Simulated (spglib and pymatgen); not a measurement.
An unreduced description of a crystal follows.

```
SrNb2O4
1.0
    7.10396    -0.90786     3.16838
    8.12062    -2.44582   -10.61373
    5.26107     1.75439   -11.29338
Nb O Sr
8 16 4
Direct
  0.94896   0.20996   0.23008
  0.19896   0.45734   0.98552
  0.44896   0.70996   0.73008
  0.69896   0.95734   0.47988
  0.94896   0.52158   0.41846
  0.19896   0.77420   0.16866
  0.44896   0.02158   0.91846
  0.69896   0.27420   0.66302
  0.45336   0.35332   0.69312
  0.69896   0.60457   0.23076
  0.19896   0.12697   0.41778
  0.19896   0.10457   0.94018
  0.69896   0.62610   0.91562
  0.45336   0.36942   0.17702
  0.95336   0.85332   0.98032
  0.69896   0.62697   0.70836
  0.94456   0.86212   0.18432
  0.19896   0.12610   0.21226
  0.94456   0.87822   0.66822
  0.44456   0.36212   0.47152
  0.95336   0.86942   0.46422
  0.19896   0.10544   0.73292
  0.69896   0.60544   0.43628
  0.44456   0.37822   0.95542
  0.69896   0.31305   0.88051
  0.19896   0.41849   0.76803
  0.19896   0.81305   0.87347
  0.69896   0.91849   0.77507
```

Problem. What is the symmetry of this crystal? Give space group, standard cell and sites.

Solution. Orthorhombic, point group mmm, Pearson symbol oP28; the primitive cell holds 28 atoms. Sites, in one of the equivalent choices of origin:

Space group Pbcm (No. 57); a = 5.126 Å, b = 12.582 Å, c = 5.920 Å, α = β = γ = 90.00°

```json
[
 {"atom": "Sr", "site": "4d", "symmetry": "..m", "x": "0.6973", "y": "0.4965", "z": "0.2500"},
 {"atom": "Nb", "site": "4c", "symmetry": "2..", "x": "0.1558", "y": "0.7500", "z": "0.0000"},
 {"atom": "Nb", "site": "4d", "symmetry": "..m", "x": "0.3416", "y": "0.2528", "z": "0.2500"},
 {"atom": "O", "site": "4d", "symmetry": "..m", "x": "0.0112", "y": "0.3547", "z": "0.2500"},
 {"atom": "O", "site": "4d", "symmetry": "..m", "x": "0.0103", "y": "0.1483", "z": "0.2500"},
 {"atom": "O", "site": "8e", "symmetry": "1", "x": "0.5081", "y": "0.1436", "z": "0.0044"}
]
```

Structure: Materials Project mp-768342, relaxed with DFT. (spglib and pymatgen; tolerance 0.01 Å.)
